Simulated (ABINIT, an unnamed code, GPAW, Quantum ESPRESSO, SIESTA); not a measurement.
## Rb₃Bi (Fm-3m, 4 atoms in the cell) computed with different codes at matched settings

Self-consistent single point.

```yaml
crystal:
  lattice:
    - [0.00000, 4.42135, 4.42135]
    - [4.42135, 0.00000, 4.42135]
    - [4.42135, 4.42135, 0.00000]
  atoms:
    - { symbol: Rb, position: [0.75000, 0.75000, 0.75000] }
    - { symbol: Rb, position: [0.25000, 0.25000, 0.25000] }
    - { symbol: Rb, position: [0.50000, 0.50000, 0.50000] }
    - { symbol: Bi, position: [0.00000, 0.00000, 0.00000] }
```

Shared settings, as the unnamed code writes them: kpoints.mp_grid.grid = 4 4 4; scf.occupations.method = fermi_dirac; scf.occupations.width = 0.1 eV. Potentials and cutoffs stand in the table.

```json
[
 {"code": "Quantum ESPRESSO", "model": "LDA (PW92), PseudoDojo standard norm-conserving (LDA) pseudopotentials", "pressure (GPa)": "-0.62", "cutoff": "70 Ry"},
 {"code": "GPAW", "model": "LDA (Perdew-Wang 92), GPAW PAW datasets LDA (gpaw-data 1.0.1)", "pressure (GPa)": "-0.66", "cutoff": "600 eV"},
 {"code": "unnamed code", "model": "LDA (PW92), PAW files made with PBE", "pressure (GPa)": "-0.62", "cutoff": "default"},
 {"code": "ABINIT", "model": "LDA (PW92), norm-conserving pseudopotentials (PseudoDojo nc-sr-04 LDA standard)", "pressure (GPa)": "-0.62", "cutoff": "35 Ha"},
 {"code": "SIESTA", "model": "LDA PW92, numerical atomic orbitals DZP, PseudoDojo LDA standard norm-conserving potentials (rewritten from UPF to PSML)", "pressure (GPa)": "0.51", "cutoff": "grid 400 Ry"}
]
```

On the unnamed code's run: spin-orbit coupling is off.

The spread over the programs that give each value: pressure within 1.17 GPa.

SIESTA uses small atom-centred bases, whose incompleteness enters pressures, forces and empty levels differently from a plane-wave cutoff. The unnamed code's pressure is given at a fixed set of plane waves, as the other plane-wave codes print theirs. In the pressure, SIESTA (by 1.13) lies more than 1 GPa from the median of the plane-wave programs.

On the base mesh (9 9 9) the same programs gave: the unnamed code pressure -0.65 GPa; Quantum ESPRESSO pressure -0.65 GPa; ABINIT pressure -0.65 GPa; GPAW pressure -0.67 GPa; SIESTA pressure 0.54 GPa.

The starting cell comes from a database of computed structures (which also holds hypothetical and non-ambient phases and stackings), without a prior relaxation at this level. Its lattice was rescaled by a random factor within 2.5 % of one.

Keys are those of the unnamed code.
